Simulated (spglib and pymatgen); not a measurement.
```yaml
crystal:
  lattice:
    - [4.56584, 0.00000, 0.00000]
    - [-2.28292, 3.95413, 0.00000]
    - [0.00000, 0.00000, 7.42906]
  atoms:
    - { symbol: Dy, position: [0.00000, 0.00000, 0.49509] }
    - { symbol: Dy, position: [0.00000, 0.00000, 0.99509] }
    - { symbol: Sb, position: [0.33333, 0.66667, 0.72208] }
    - { symbol: Sb, position: [0.66667, 0.33333, 0.22208] }
    - { symbol: Pd, position: [0.66667, 0.33333, 0.83184] }
    - { symbol: Pd, position: [0.33333, 0.66667, 0.33184] }
```

Problem. Find the space group, the conventional cell and the occupied Wyckoff positions.

Solution. Hexagonal, point group 6mm, Pearson symbol hP6; the primitive cell holds 6 atoms. Sites, in one of the equivalent choices of origin:

Space group P6₃mc (No. 186); a = 4.5658 Å, b = 4.5658 Å, c = 7.4291 Å, α = 90.00°, β = 90.00°, γ = 120.00°

| atom | site | symmetry | x | y | z |
|---|---|---|---|---|---|
| Dy | 2a | 3m. | 0.0000 | 0.0000 | 0.4951 |
| Sb | 2b | 3m. | 0.6667 | 0.3333 | 0.2221 |
| Pd | 2b | 3m. | 0.3333 | 0.6667 | 0.3318 |

The structure is the DFT-relaxed one (GGA, GGA+U or r2SCAN) of Materials Project entry mp-12041. By spglib and pymatgen, symprec 0.01 Å.
